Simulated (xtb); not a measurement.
MgFI, SMILES [F][Mg][I]. All values are semi-empirical tight-binding results from xtb (GFN2-xTB unless named), good for trends rather than for accurate numbers. The structure is a stationary point at GFN2-xTB.

For metal compounds this method's bond lengths and energies can be far off.

Computed properties:
| Item | Value |
|---|---|
| point group as xtb finds it | Cs |
| orbital gap | 3.00 eV |
| zero-point energy | 1.4 kcal/mol |
| G − E(el) at 298.15 K (modified RRHO) | -16.9 kcal/mol |
